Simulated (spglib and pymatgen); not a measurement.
```yaml
crystal:
  lattice:
    - [-1.75380, 5.53540, 2.64048]
    - [1.75380, -5.53540, 2.64048]
    - [1.75380, 5.53540, -2.64048]
  atoms:
    - { symbol: Si, position: [0.07823, 0.24302, 0.83521] }
    - { symbol: Si, position: [0.40781, 0.24302, 0.16479] }
    - { symbol: Ni, position: [0.75230, 0.25230, 0.50000] }
    - { symbol: P, position: [0.99528, 0.99528, 0.00000] }
    - { symbol: P, position: [0.34933, 0.01149, 0.33784] }
    - { symbol: P, position: [0.67365, 0.01149, 0.66216] }
```

Task: Give it as an XYZ file.

Result: 
```xyz
6
Lattice="-1.7538 5.5354 2.6405 1.7538 -5.5354 2.6405 1.7538 5.5354 -2.6405" Properties=species:S:1:pos:R:3 pbc="T T T"
Si     1.7538     3.7110    -1.3571
Si     0.0000     1.8244     1.2834
Ni     0.0000     5.5354     1.3324
P      0.0000     0.0000     5.2560
P      0.0000     3.7402     0.0607
P      0.0000     7.3306     0.0607
```

Structure: Materials Project mp-28945, relaxed with DFT. Analysis: spglib and pymatgen, 0.01 Å.
